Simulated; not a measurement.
**A homologous series of junctions, from (C≡C)1 chain with direct metal-carbon ends, between Ni atomic chains**

Wanted: G and thermopower along the series, and a fit against length.

Calculated with an electronic-structure code; DFT PBE, plane waves, PAW; relaxation of a junction, electrodes held but for their tips, in the first sound run; inputs show where later runs differ.

**1. The structure**

The cell holds 14 atoms: 12 Ni and 2 C. Its edges and angles: a = 7.000 Å, b = 7.000 Å, c = 29.040 Å, α = 90.0°, β = 90.0°, γ = 90.0°. Electrodes: Ni atomic chain; the apex atoms were set 5.060 Å apart; the free molecule is C#C. Regions: lower lead, 6 atoms (6 Ni); bridge, 2 atoms (2 C); upper lead, 6 atoms (6 Ni). Vacuum lies along a and b. The structure is stacked along c, and the current runs across the ab planes.

**2. Relaxation of the scattering region, 14 atoms, molecule oligoyne 1, direct metal-carbon ends, units 1**

The bridge and the electrodes' tips relax, while 8 atoms stay at the lead's spacing, so that the ends still repeat as a lead. The cutoff is set under the files' recommended one to save time.

input.yaml reads:

```yaml
crystal:
  lattice:
    - [7.0, 0.0, 0.0]
    - [0.0, 7.0, 0.0]
    - [0.0, 0.0, 29.040302309]
  atoms:
    - { symbol: Ni, position: [0.500000016, 0.499999996, 0.0], spin: 1.0 }
    - { symbol: Ni, position: [0.500000016, 0.499999996, 0.075068089], spin: 1.0 }
    - { symbol: Ni, position: [0.500000016, 0.499999996, 0.150136178], spin: 1.0 }
    - { symbol: Ni, position: [0.500000016, 0.499999996, 0.225204267], spin: 1.0 }
    - { symbol: Ni, position: [0.500000016, 0.499999996, 0.300272356], spin: 1.0 }
    - { symbol: Ni, position: [0.500000016, 0.499999996, 0.375340445], spin: 1.0 }
    - { symbol: C, position: [0.499999957, 0.500000004, 0.441799809], spin: 0.4 }
    - { symbol: C, position: [0.500000043, 0.500000004, 0.483132102], spin: 0.4 }
    - { symbol: Ni, position: [0.500000016, 0.499999996, 0.549591466], spin: 1.0 }
    - { symbol: Ni, position: [0.500000016, 0.499999996, 0.624659555], spin: 1.0 }
    - { symbol: Ni, position: [0.500000016, 0.499999996, 0.699727644], spin: 1.0 }
    - { symbol: Ni, position: [0.500000016, 0.499999996, 0.774795733], spin: 1.0 }
    - { symbol: Ni, position: [0.500000016, 0.499999996, 0.849863822], spin: 1.0 }
    - { symbol: Ni, position: [0.500000016, 0.499999996, 0.924931911], spin: 1.0 }
magnetization:
  spin_polarized: true
kpoints:
  mp_grid: { grid: [1, 1, 1] }
scf:
  occupations: { method: fermi_dirac, width: 0.1 }
hamiltonian:
  xc: pbe
relax:
  constraints: [{ sites: [0, 1, 2, 3, 10, 11, 12, 13] }]
  f_tol: 0.07
  max_steps: 30
basis:
  ecutwfc: "340 eV"
```

The run is started by

```bash
$ dft run input.yaml --threads 4 --pin off --max-ram 16384MiB --backend cpu --events-out ev --progress --plain --runs-dir out
```

Numbers of over 12 decimals in the logs are rounded to 6 here.

What it wrote:

```text
Warning: basis.ecutwfc = 340 eV is below the records' recommended 420 eV, and the density's cutoff is lower with it unless basis.ecutrho_ratio is high enough to keep the records' density cutoff: compare with a run at a higher cutoff
Engine: dft, aarch64-unknown-linux-gnu
Pseudopotentials: kind: paw
Pseudopotential: Ni, paw, valence charge 18, recommended cutoff 420 eV (normal), Ni.paw
Pseudopotential: C, paw, valence charge 4, recommended cutoff 420 eV (normal), C.paw
Functional definition: PBE
  parameter kappa = 0.804
  parameter beta = 0.066725
  exchange = pbe_x(kappa = kappa, mu = beta*pi^2/3)
  correlation = pbe_c(beta = beta)
Crystal: 14 atoms, lattice volume = 1422.975 Å³
Basis set: ecut = 340 eV, 20347 PW (Γ), exchange–correlation on 90×90×360 points (8 copies of the dense FFT grid, shifted against one another)
Bands: 143, of which v1, the nominal top of the filled ones, is band 112 counted from 1 (111 counted from 0)
Symmetry: 16 space group operations
Space group: P4/mmm (ITA 123), of the structure as read, at distance tolerance 1.1e-4 Å
Magnetic group: BNS 123.339 (UNI 999), of the structure as read, at distance tolerance 1.1e-4 Å
k-points: 1
Non-local potential: Ni, projectors of the file, l = 0: 3, l = 1: 2, l = 2: 3, l = 3: 1
Non-local potential: C, projectors of the file, l = 0: 2, l = 1: 2, l = 2: 1
PAW form: soft (Blöchl's): semilocal exchange-correlation on the pseudo side does not see the compensation charge
PAW one-centre angular grid: Ni, 590 points (default); XC on 64 Gauss nodes
PAW one-centre angular grid: C, 110 points (default); XC on 64 Gauss nodes
Initial density: superposition of atomic densities (neutral atoms: chi_scale 0, normalization atom)
Starting moments: Σ|m| = 12.8 μB on 14 of 14 sites
Initial wavefunctions: pseudopotential atomic-orbital guess
Functional: x = pbe(κ = 0.804, μ = 0.219515), c = pbe(β = 0.066725)
SCF iter   1: F=—  HF=-70513.094381 eV  |F-HF|=—  |Δ(HF+E_count)|=         —  Δρ=3.34e-2 (↑3.34e-2 ↓1.49e-2)  dr2=2.46e1  dr2_m=1.97e0  M=14.655 μB ∫|m|=14.778 μB  β_m=0.30  ethr=3.10e-3  ⟨swp⟩=7.0  Hψ=1202  notcnv=0
Mixer restart at iter 1: flushing history
preconditioner: auto → LDOS  [metal: Δε(μ)=0.032 eV  Ē_g=4.617 eV  σ=0.100 eV  W_gap=0.08  n_scr=182 (ndim 8)  ℏωp=11.1 eV  f_vac=0.683  D(μ)=48.55/eV (n_scr^D=346)]
spin=Collinear: LDOS preconditioning applied to the charge; magnetization (m = ρ↑ − ρ↓) channel mixes plain (no charge-response kernel on spin).
SCF iter   2: F=—  HF=-70525.758936 eV  |F-HF|=—  |Δ(HF+E_count)|=    1.27e1  Δρ=1.91e-2 (↑1.91e-2 ↓8.93e-3)  dr2=6.52e0  dr2_m=1.38e0  M=15.255 μB ∫|m|=15.402 μB  β_m=0.49  ethr=3.10e-3  ⟨swp⟩=3.0  Hψ=516  notcnv=0  defer=22
SCF iter   3: F=—  HF=-70540.048596 eV  |F-HF|=—  |Δ(HF+E_count)|=    1.43e1  Δρ=6.36e-3 (↑6.36e-3 ↓4.73e-3)  dr2=1.04e0  dr2_m=1.10e-1  M=14.860 μB ∫|m|=15.226 μB  β_m=0.56  ethr=2.91e-3  ⟨swp⟩=3.0  Hψ=520  notcnv=0  defer=22
SCF iter   4: F=—  HF=-70541.747114 eV  |F-HF|=—  |Δ(HF+E_count)|=    1.70e0  Δρ=2.68e-3 (↑2.02e-3 ↓2.68e-3)  dr2=1.43e-1  dr2_m=3.55e-2  M=14.606 μB ∫|m|=15.094 μB  β_m=0.78  ethr=4.64e-4  ⟨swp⟩=3.0  Hψ=502  notcnv=0  defer=22
SCF iter   5: F=—  HF=-70542.097572 eV  |F-HF|=—  |Δ(HF+E_count)|=         —  Δρ=2.83e-3 (↑7.82e-4 ↓2.83e-3)  dr2=1.12e-1  dr2_m=3.52e-2  M=14.175 μB ∫|m|=14.730 μB  β_m=0.78  ethr=6.40e-5  ⟨swp⟩=2.0  Hψ=453  notcnv=0  defer=22
SCF iter   6: F=—  HF=-70542.124577 eV  |F-HF|=—  |Δ(HF+E_count)|=   2.70e-2  Δρ=1.39e-3 (↑3.76e-4 ↓1.39e-3)  dr2=3.43e-2  dr2_m=7.62e-3  M=14.138 μB ∫|m|=14.690 μB  β_m=0.77  ethr=4.99e-5  ⟨swp⟩=2.0  Hψ=489  notcnv=0  defer=22
SCF iter   7: F=—  HF=-70542.127935 eV  |F-HF|=—  |Δ(HF+E_count)|=   3.36e-3  Δρ=7.22e-4 (↑2.91e-4 ↓7.22e-4)  dr2=7.09e-3  dr2_m=2.43e-3  M=14.121 μB ∫|m|=14.675 μB  β_m=0.88  ethr=1.53e-5  ⟨swp⟩=2.0  Hψ=405  notcnv=0  defer=22
SCF iter   8: F=—  HF=-70542.130487 eV  |F-HF|=—  |Δ(HF+E_count)|=   2.55e-3  Δρ=5.35e-4 (↑1.68e-4 ↓5.35e-4)  dr2=3.72e-3  dr2_m=5.62e-4  M=14.112 μB ∫|m|=14.664 μB  β_m=0.69  ethr=3.16e-6  ⟨swp⟩=2.0  Hψ=416  notcnv=0  defer=22
SCF iter   9: F=—  HF=-70542.129983 eV  |F-HF|=—  |Δ(HF+E_count)|=   5.04e-4  Δρ=8.55e-5 (↑2.43e-5 ↓8.55e-5)  dr2=6.50e-5  dr2_m=2.84e-5  M=14.107 μB ∫|m|=14.660 μB  β_m=0.84  ethr=1.66e-6  ⟨swp⟩=2.0  Hψ=410  notcnv=0  defer=22
SCF iter  10: F=—  HF=-70542.130047 eV  |F-HF|=—  |Δ(HF+E_count)|=   6.37e-5  Δρ=8.54e-5 (↑3.48e-5 ↓8.54e-5)  dr2=1.03e-4  dr2_m=1.45e-5  M=14.108 μB ∫|m|=14.661 μB  β_m=0.84  ethr=2.90e-8  ⟨swp⟩=2.0  Hψ=472  notcnv=0  defer=22
SCF iter  11: F=—  HF=-70542.130048 eV  |F-HF|=—  |Δ(HF+E_count)|=   1.24e-6  Δρ=5.44e-5 (↑1.32e-5 ↓5.44e-5)  dr2=1.77e-5  dr2_m=9.76e-6  M=14.108 μB ∫|m|=14.661 μB  β_m=0.92  ethr=2.90e-8  ⟨swp⟩=2.0  Hψ=450  notcnv=0  defer=22
SCF iter  12: F=—  HF=-70542.130074 eV  |F-HF|=—  |Δ(HF+E_count)|=   2.56e-5  Δρ=1.06e-4 (↑8.34e-6 ↓1.06e-4)  dr2=1.68e-4  dr2_m=3.44e-5  M=14.108 μB ∫|m|=14.661 μB  β_m=0.96  ethr=7.91e-9  ⟨swp⟩=2.0  Hψ=415  notcnv=0  defer=22
SCF iter  13: F=-70542.130036 eV  HF=-70542.130100 eV  |F-HF|=6.41e-5  |Δ(HF+E_count)|=   2.67e-5  Δρ=7.66e-5 (↑9.49e-6 ↓7.66e-5)  dr2=8.22e-5  dr2_m=1.77e-5  M=14.108 μB ∫|m|=14.662 μB  ethr=7.91e-9  ⟨swp⟩=1.5  Hψ=759  notcnv=0
SCF 1 converged in 13 iterations: F = -70542.130036 eV  dr2 = 8.22e-5
  greatest PAW one-centre occupation: 1.002 electrons in one spin orbital (limit 2), on the Ni atom at site 10 (counted from 0), in its partial waves of l = 1
relax step   1: F+E_penalty+E_count = -70542.13003631 eV  Δ(F+E_penalty+E_count) = +0.000e0 eV  max|allowed force component| = 6.363e0 eV/Å  Δτ_max = 0.0000 Å  (13 SCF iters, dr2 threshold 1.00e-4 eV, accepted)
Initial density: handed on by an earlier stage of this run
Starting moments: Σ|m| = 12.8 μB on 14 of 14 sites; this step starts from the density that it was given
Initial wavefunctions: those handed on with the density
iter 1 solved again at ethr=4.09e-5 eV; its pass at ethr=3.10e-3 eV (dr2=9.17e-2 eV) is discarded
SCF iter   1: F=—  HF=-70542.287288 eV  |F-HF|=—  |Δ(HF+E_count)|=         —  Δρ=1.68e-3 (↑1.36e-3 ↓1.68e-3)  dr2=9.02e-2  dr2_m=4.43e-3  M=14.129 μB ∫|m|=14.668 μB  β_m=0.30  ethr=4.09e-5  ⟨swp⟩=1.0  Hψ=919  notcnv=0  defer=22
preconditioner: auto → LDOS  [metal: Δε(μ)=0.014 eV  Ē_g=4.677 eV  σ=0.100 eV  W_gap=0.04  n_scr=182 (ndim 8)  ℏωp=11.1 eV  f_vac=0.713  D(μ)=39.85/eV (n_scr^D=288)]
spin=Collinear: LDOS preconditioning applied to the charge; magnetization (m = ρ↑ − ρ↓) channel mixes plain (no charge-response kernel on spin).
[...]
SCF iter   4: F=—  HF=-70542.487376 eV  |F-HF|=—  |Δ(HF+E_count)|=   7.00e-5  Δρ=3.23e-5 (↑3.16e-5 ↓3.23e-5)  dr2=1.28e-5  dr2_m=6.32e-6  M=14.105 μB ∫|m|=14.634 μB  β_m=0.61  ethr=1.90e-8  ⟨swp⟩=2.0  Hψ=518  notcnv=0  defer=22
SCF iter   5: F=—  HF=-70542.487388 eV  |F-HF|=—  |Δ(HF+E_count)|=   1.19e-5  Δρ=2.28e-5 (↑3.99e-6 ↓2.28e-5)  dr2=2.45e-6  dr2_m=1.91e-6  M=14.104 μB ∫|m|=14.633 μB  β_m=0.80  ethr=5.71e-9  ⟨swp⟩=2.0  Hψ=518  notcnv=0  defer=22
SCF iter   6: F=—  HF=-70542.487391 eV  |F-HF|=—  |Δ(HF+E_count)|=   3.54e-6  Δρ=1.51e-5 (↑3.12e-6 ↓1.51e-5)  dr2=9.39e-7  dr2_m=7.53e-7  M=14.105 μB ∫|m|=14.633 μB  β_m=0.90  ethr=1.09e-9  ⟨swp⟩=2.0  Hψ=496  notcnv=0  defer=22
[...]
SCF iter  12: F=—  HF=-70542.487401 eV  |F-HF|=—  |Δ(HF+E_count)|=   5.54e-7  Δρ=5.65e-6 (↑1.13e-6 ↓5.65e-6)  dr2=1.32e-7  dr2_m=1.02e-7  M=14.105 μB ∫|m|=14.635 μB  β_m=1.00  ethr=5.76e-11  ⟨swp⟩=2.0  Hψ=516  notcnv=0  defer=22
SCF iter  13: F=—  HF=-70542.487402 eV  |F-HF|=—  |Δ(HF+E_count)|=   7.02e-7  Δρ=4.67e-6 (↑1.54e-6 ↓4.67e-6)  dr2=7.79e-8  dr2_m=7.84e-8  M=14.105 μB ∫|m|=14.635 μB  β_m=1.00  ethr=5.76e-11  ⟨swp⟩=2.5  Hψ=520  notcnv=0  defer=22
SCF iter  14: F=—  HF=-70542.487402 eV  |F-HF|=—  |Δ(HF+E_count)|=   4.15e-7  Δρ=4.31e-6 (↑9.37e-7 ↓4.31e-6)  dr2=8.79e-8  dr2_m=5.64e-8  M=14.105 μB ∫|m|=14.635 μB  β_m=1.00  ethr=3.48e-11  ⟨swp⟩=2.0  Hψ=519  notcnv=0  defer=22
SCF iter  15: F=—  HF=-70542.487402 eV  |F-HF|=—  |Δ(HF+E_count)|=   5.13e-7  Δρ=3.18e-6 (↑8.00e-7 ↓3.18e-6)  dr2=5.94e-8  dr2_m=3.14e-8  M=14.105 μB ∫|m|=14.635 μB  β_m=1.00  ethr=3.48e-11  ⟨swp⟩=2.5  Hψ=527  notcnv=0  defer=22
SCF iter  16: F=—  HF=-70542.487403 eV  |F-HF|=—  |Δ(HF+E_count)|=   2.85e-7  Δρ=2.83e-6 (↑1.02e-6 ↓2.83e-6)  dr2=5.79e-8  dr2_m=2.16e-8  M=14.105 μB ∫|m|=14.635 μB  β_m=1.00  ethr=2.65e-11  ⟨swp⟩=2.5  Hψ=529  notcnv=0  defer=22
SCF iter  17: F=—  HF=-70542.487403 eV  |F-HF|=—  |Δ(HF+E_count)|=   9.91e-8  Δρ=2.47e-6 (↑9.37e-7 ↓2.47e-6)  dr2=4.23e-8  dr2_m=1.75e-8  M=14.105 μB ∫|m|=14.635 μB  β_m=1.00  ethr=2.58e-11  ⟨swp⟩=2.0  Hψ=516  notcnv=0  defer=22
SCF iter  18: F=—  HF=-70542.487403 eV  |F-HF|=—  |Δ(HF+E_count)|=   5.92e-8  Δρ=2.03e-6 (↑6.40e-7 ↓2.03e-6)  dr2=4.03e-8  dr2_m=1.35e-8  M=14.105 μB ∫|m|=14.635 μB  β_m=1.00  ethr=1.89e-11  ⟨swp⟩=2.0  Hψ=516  notcnv=0  defer=22
SCF iter  19: F=—  HF=-70542.487403 eV  |F-HF|=—  |Δ(HF+E_count)|=   7.01e-8  Δρ=1.62e-6 (↑7.93e-7 ↓1.62e-6)  dr2=3.07e-8  dr2_m=5.24e-9  M=14.105 μB ∫|m|=14.635 μB  β_m=0.99  ethr=1.80e-11  ⟨swp⟩=2.0  Hψ=525  notcnv=0  defer=22
SCF iter  20: F=—  HF=-70542.487403 eV  |F-HF|=—  |Δ(HF+E_count)|=   1.65e-8  Δρ=2.21e-6 (↑7.28e-7 ↓2.21e-6)  dr2=1.08e-7  dr2_m=1.28e-8  M=14.105 μB ∫|m|=14.635 μB  β_m=0.97  ethr=1.37e-11  ⟨swp⟩=2.0  Hψ=518  notcnv=0  defer=22
SCF iter  21: F=—  HF=-70542.487403 eV  |F-HF|=—  |Δ(HF+E_count)|=   9.78e-9  Δρ=3.28e-6 (↑3.54e-7 ↓3.28e-6)  dr2=1.71e-7  dr2_m=3.42e-8  M=14.105 μB ∫|m|=14.635 μB  β_m=0.98  ethr=1.37e-11  ⟨swp⟩=2.0  Hψ=419  notcnv=0  defer=22
SCF iter  22: F=—  HF=-70542.487403 eV  |F-HF|=—  |Δ(HF+E_count)|=   7.65e-9  Δρ=9.77e-7 (↑3.79e-7 ↓9.77e-7)  dr2=1.25e-8  dr2_m=2.02e-9  M=14.105 μB ∫|m|=14.635 μB  β_m=0.92  ethr=1.37e-11  ⟨swp⟩=2.0  Hψ=409  notcnv=0  defer=22
SCF iter  23: F=—  HF=-70542.487403 eV  |F-HF|=—  |Δ(HF+E_count)|=   6.75e-9  Δρ=3.46e-6 (↑4.94e-7 ↓3.46e-6)  dr2=2.54e-7  dr2_m=3.08e-8  M=14.105 μB ∫|m|=14.635 μB  β_m=0.75  ethr=5.60e-12  ⟨swp⟩=2.0  Hψ=507  notcnv=0  defer=22
SCF iter  24: F=-70542.487403 eV  HF=-70542.487403 eV  |F-HF|=1.27e-8  |Δ(HF+E_count)|=   2.17e-9  Δρ=1.09e-6 (↑1.64e-7 ↓1.09e-6)  dr2=1.46e-8  dr2_m=4.44e-9  M=14.105 μB ∫|m|=14.635 μB  ethr=5.60e-12  ⟨swp⟩=1.0  Hψ=754  notcnv=0
SCF 4 converged in 24 iterations: F = -70542.487403 eV  dr2 = 1.46e-8
relax step   4: F+E_penalty+E_count = -70542.48740299 eV  Δ(F+E_penalty+E_count) = -1.016e-3 eV  max|allowed force component| = 5.918e-2 eV/Å  Δτ_max = 0.0068 Å  (24 SCF iters, accepted)
NSCF: frozen V_eff on 1 k-points
the band table was solved once a step of the walk had ended and its energy, with any forces and stress, was formed, with the checks that follow a solve (1210 applications of the Hamiltonian). They found nothing against the state; the energy, forces and stress were not computed again (output.eigenvalues in the input reference)
SCF converged after 24 iterations
Magnetization: 14.1050 μB (119.0525 up, 104.9475 down)
Absolute magnetization: 14.6370 μB (∫|ρ↑−ρ↓|, with the PAW one-centre terms)
Spin contamination: 0.1370 ħ² per cell (⟨S²⟩ above its minimum at these occupations)
Per-site moments (μB) at R_I (Å): [(1.095226, 0.899250), (1.086403, 0.899250), (1.117594, 0.899250), (1.070080, 0.899250), (1.125681, 0.919423), (1.022686, 0.741206), (0.058308, 0.523340), (0.058308, 0.523340), (1.022686, 0.741206), (1.125681, 0.919423), (1.070080, 0.899250), (1.117594, 0.899250), (1.086403, 0.899250), (1.095226, 0.899250)]
Free energy (F): -70542.487403 eV
Harris-Foulkes:  -70542.487403 eV  (|F-HF|=1.27e-8)
Internal energy: -70541.240493 eV  (E = F + TS)
E sigma→0 (E₀):  -70541.863948 eV
Entropy (-TS):   -1.246910 eV (-89.065 meV/atom)
Fermi energy:    -2.849225 eV
--- Per-component energies (eV) ---
  E_band       = -7854.953347
  E_kinetic    = 3529.899850
  E_local      = -98365.235292  (includes V_loc(G=0)·N_el)
  E_nonlocal   = 7815.133106
  E_hartree    = 43514.697764
  E_xc         = -1059.155820
  E_vxc        = -1355.136209  (∫ρ·V_xc dr)
  E_paw        = -19858.200125  (= ΣΔE_a)
  E_vpaw       = -6509.003277  (= ΣTr[D̂ρ^β])
  E_aug_tail   = -0.002065  (compensation charges beyond the density's cutoff)
  E_ewald      = -6118.377910
  E_smearing   = -1.246910  (= −TS)
  E_closure    = 0.000000  (closes the sum)
  Σ components = -70542.487403   (vs F -70542.487403, Δ=0.00e0)
--- Forces (eV/Å), atoms counted from 1 ---
  atom   1  Ni     0.00000000     0.00000000     0.03813128
  atom   2  Ni     0.00000000    -0.00000000     0.00575216
  atom   3  Ni     0.00000000     0.00000000     0.03675881
  atom   4  Ni    -0.00000000     0.00000000     0.17505399
  atom   5  Ni    -0.00000000     0.00000000    -0.05918260
  atom   6  Ni     0.00000000     0.00000000     0.02377403
  atom   7  C      0.00000000     0.00000000     0.01592514
  atom   8  C      0.00000000     0.00000000    -0.01592514
  atom   9  Ni     0.00000000     0.00000000    -0.02377403
  atom  10  Ni     0.00000000     0.00000000     0.05918260
  atom  11  Ni    -0.00000000     0.00000000    -0.17505399
  atom  12  Ni     0.00000000    -0.00000000    -0.03675881
  atom  13  Ni     0.00000000     0.00000000    -0.00575216
  atom  14  Ni     0.00000000     0.00000000    -0.03813128
  max |Σ_I F_I| component: 2.78e-17 eV/Å
--- Band table (eV) ---
  k-point 0 ↑: bands = [... 108 lower, -3.8564, -3.8297, -3.8219, -3.7804, -3.6302, -3.6037, -3.6037, -3.5339, ... 27 higher]
  k-point 0 ↓: bands = [... 108 lower, -2.7840, -2.7840, -2.7397, -2.7397, -2.6860, -2.6164, -2.4672, -2.3105, ... 27 higher]
--- Relaxed structure (4 steps of the walk, 4 accepted, 0 SCFs on fresh bases) ---
  F+E_penalty+E_count = -70542.48740299 eV   max|allowed force component| = 5.918e-2 eV/Å
  atoms:
    - { symbol: Ni, position: [0.5, 0.5, 0.0] }
    - { symbol: Ni, position: [0.5, 0.5, 0.075068] }
    - { symbol: Ni, position: [0.5, 0.5, 0.150136] }
    - { symbol: Ni, position: [0.5, 0.5, 0.225204] }
    - { symbol: Ni, position: [0.5, 0.5, 0.301995] }
    - { symbol: Ni, position: [0.5, 0.5, 0.378747] }
    - { symbol: C, position: [0.5, 0.5, 0.440622] }
    - { symbol: C, position: [0.5, 0.5, 0.484310] }
    - { symbol: Ni, position: [0.5, 0.5, 0.546185] }
    - { symbol: Ni, position: [0.5, 0.5, 0.622937] }
    - { symbol: Ni, position: [0.5, 0.5, 0.699728] }
    - { symbol: Ni, position: [0.5, 0.5, 0.774796] }
    - { symbol: Ni, position: [0.5, 0.5, 0.849864] }
    - { symbol: Ni, position: [0.5, 0.5, 0.924932] }
```

It took 69 s on 4 threads of Arm Neoverse V1, shared host; peak memory 1.4 GiB; 4.4 min of CPU time.

Step by step:

| step | energy less that of the first step (eV) | largest force component (eV/Å) |
| --- | --- | --- |
| 1 | 0.0000 | 6.3633 |
| 2 | -0.2514 | 1.8381 |
| 3 | -0.3564 | 0.1315 |
| 4 | -0.3574 | 0.0592 |

The run keeps the 16 symmetry operations that it works with, so distortions that break them were not tested.

The atoms that moved most (Å):

| atom | dx | dy | dz | length |
| --- | --- | --- | --- | --- |
| Ni9 | 0.000 | 0.000 | -0.099 | 0.099 |
| Ni6 | 0.000 | 0.000 | 0.099 | 0.099 |
| Ni10 | 0.000 | 0.000 | -0.050 | 0.050 |
| Ni5 | 0.000 | 0.000 | 0.050 | 0.050 |
| C7 | 0.000 | 0.000 | -0.034 | 0.034 |
| C8 | 0.000 | 0.000 | 0.034 | 0.034 |

The relaxed structure:

```cif
data_structure
_symmetry_space_group_name_H-M 'P 1'
_symmetry_Int_Tables_number 1
_cell_length_a 7.0000
_cell_length_b 7.0000
_cell_length_c 29.0403
_cell_angle_alpha 90.000
_cell_angle_beta 90.000
_cell_angle_gamma 90.000
_cell_volume 1422.97
loop_
_atom_site_label
_atom_site_type_symbol
_atom_site_fract_x
_atom_site_fract_y
_atom_site_fract_z
_atom_site_occupancy
Ni1 Ni 0.50000 0.50000 0.00000 1
Ni2 Ni 0.50000 0.50000 0.07507 1
Ni3 Ni 0.50000 0.50000 0.15014 1
Ni4 Ni 0.50000 0.50000 0.22520 1
Ni5 Ni 0.50000 0.50000 0.30200 1
Ni6 Ni 0.50000 0.50000 0.37875 1
C7 C 0.50000 0.50000 0.44062 1
C8 C 0.50000 0.50000 0.48431 1
Ni9 Ni 0.50000 0.50000 0.54618 1
Ni10 Ni 0.50000 0.50000 0.62294 1
Ni11 Ni 0.50000 0.50000 0.69973 1
Ni12 Ni 0.50000 0.50000 0.77480 1
Ni13 Ni 0.50000 0.50000 0.84986 1
Ni14 Ni 0.50000 0.50000 0.92493 1
```

Numbers from this step:

```yaml
energy_at_zero_smearing: -70541.8639 eV
total_moment: 14.11 μB
absolute_moment: 14.64 μB
```

Site moment by atom:

| atom | site moment (μB) |
| --- | --- |
| Ni1 | 1.10 |
| Ni2 | 1.09 |
| Ni3 | 1.12 |
| Ni4 | 1.07 |
| Ni5 | 1.13 |
| Ni6 | 1.02 |
| C7 | 0.06 |
| C8 | 0.06 |
| Ni9 | 1.02 |
| Ni10 | 1.13 |
| Ni11 | 1.07 |
| Ni12 | 1.12 |
| Ni13 | 1.09 |
| Ni14 | 1.10 |

The largest force component on a free atom ends at 0.059 eV/Å, under the limit of 0.07. The apex atoms end 4.86 Å apart, and their nearest bridge atoms lie at 1.80 Å (Ni–C) and 1.80 Å (Ni–C).

(Continued in part 2 of 4.)

[Logs are printed without paths, hosts, clocks, repeated set-up lines and the standing remarks that a program may print on its own settings, such as how far it seeks lower states.]

[Hosts, paths, dates, database ids (printed as entryN), source tags and the programs' standing remarks are cut or masked in the printed files.]
